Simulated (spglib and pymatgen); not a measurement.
## Nd₂GeO₅ in P2₁/c

Space group P2₁/c (No. 14); a = 9.493 Å, b = 7.265 Å, c = 7.009 Å, α = 90.00°, β = 106.30°, γ = 90.00°

```json
[
 {"atom": "Nd", "site": "4e", "symmetry": "1", "x": "0.1251", "y": "0.1368", "z": "0.4362"},
 {"atom": "Nd", "site": "4e", "symmetry": "1", "x": "0.4748", "y": "0.1270", "z": "0.2671"},
 {"atom": "Ge", "site": "4e", "symmetry": "1", "x": "0.8004", "y": "0.0894", "z": "0.0308"},
 {"atom": "O", "site": "4e", "symmetry": "1", "x": "0.2116", "y": "0.0818", "z": "0.1573"},
 {"atom": "O", "site": "4e", "symmetry": "1", "x": "0.1133", "y": "0.4483", "z": "0.2671"},
 {"atom": "O", "site": "4e", "symmetry": "1", "x": "0.3898", "y": "0.8670", "z": "0.0074"},
 {"atom": "O", "site": "4e", "symmetry": "1", "x": "0.8927", "y": "0.2884", "z": "0.0107"},
 {"atom": "O", "site": "4e", "symmetry": "1", "x": "0.3864", "y": "0.3827", "z": "0.0577"}
]
```

**Question.** Decompose the zone-centre vibrations into irreducible representations and say which are IR or Raman active.

**Answer.** Point group 2/m, 32 atoms in the primitive cell, 96 modes. Γ = 24Ag + 24Bg + 24Au + 24Bu. Acoustic: Au + 2Bu. IR active: 23Au + 22Bu. Raman active: 24Ag + 24Bg. Silent: none. (Labels as in phonopy's character tables, standard setting.)

Coordinates from mp-1205383 of the Materials Project (computed, not measured). Worked out with spglib and pymatgen to 0.01 Å.
